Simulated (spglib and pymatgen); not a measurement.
Space group I4/mmm (No. 139); a = 3.7881 Å, b = 3.7881 Å, c = 13.0811 Å, α = 90.00°, β = 90.00°, γ = 90.00°

```
atom  site  symmetry       x       y       z
----  ----  --------  ------  ------  ------
Pr      4e       4mm  0.0000  0.0000  0.3622
Cu      2a     4/mmm  0.0000  0.0000  0.0000
O       4e       4mm  0.0000  0.0000  0.1839
O       4c      mmm.  0.0000  0.5000  0.0000
```

Generate every atomic position in the conventional cell.

14 atoms, in fractional coordinates:

```tsv
atom	x	y	z
Pr	0.0000	0.0000	0.3622
Pr	0.0000	0.0000	0.6378
Pr	0.5000	0.5000	0.1378
Pr	0.5000	0.5000	0.8622
Cu	0.0000	0.0000	0.0000
Cu	0.5000	0.5000	0.5000
O	0.0000	0.0000	0.1839
O	0.0000	0.0000	0.8161
O	0.5000	0.5000	0.3161
O	0.5000	0.5000	0.6839
O	0.0000	0.5000	0.0000
O	0.0000	0.5000	0.5000
O	0.5000	0.0000	0.0000
O	0.5000	0.0000	0.5000
```

Coordinates from mp-10498 of the Materials Project (computed, not measured). (spglib and pymatgen; tolerance 0.01 Å.)
